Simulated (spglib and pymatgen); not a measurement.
# K2La2Ti3O10 structure problem

A powder of K2La2Ti3O10 is tetragonal.

Simulated powder pattern, Mo Kα, λ = 0.71073 Å (kinematic, ideal powder, no thermal factors, no anomalous dispersion; the 18 strongest lines at most, above 1 %, up to 2θ = 45°):

| 2θ (°) | I/Imax (%) |
|---|---|
| 2.71 | 100 |
| 5.42 | 8.0 |
| 10.51 | 9.8 |
| 12.45 | 9.0 |
| 14.12 | 79 |
| 14.77 | 40 |
| 16.88 | 9.8 |
| 18.36 | 22 |
| 19.05 | 14 |
| 20.94 | 30 |
| 24.19 | 20 |
| 25.34 | 31 |
| 28.46 | 16 |
| 29.78 | 9.4 |
| 30.66 | 9.1 |
| 37.42 | 9.4 |
| 38.73 | 8.9 |
| 39.50 | 7.6 |

**Question.** Index the lines and give the lattice centring and cell parameters.

**Answer.** Centring I, a = 3.9112 Å, b = 3.9112 Å, c = 30.0576 Å, α = 90.00°, β = 90.00°, γ = 90.00°. Lines: 2.71° (002), 5.42° (004), 10.51° (101), 12.45° (105), 14.12° (107), 14.77° (110), 16.88° (116), 18.36° (118), 19.05° (0 0 14), 20.94° (200), 24.19° (1 1 14), 25.34° (217), 28.46° (2 0 14), 29.78° (220), 30.66° (1 0 21), 37.42° (2 1 21), 38.73° (3 1 14), 39.50° (327). The structure behind the pattern has space group I4/mmm (No. 139); the lines alone need not fix it.

The structure is the DFT-relaxed one (GGA, GGA+U or r2SCAN) of Materials Project entry mp-6548. Analysis: spglib and pymatgen, 0.01 Å.
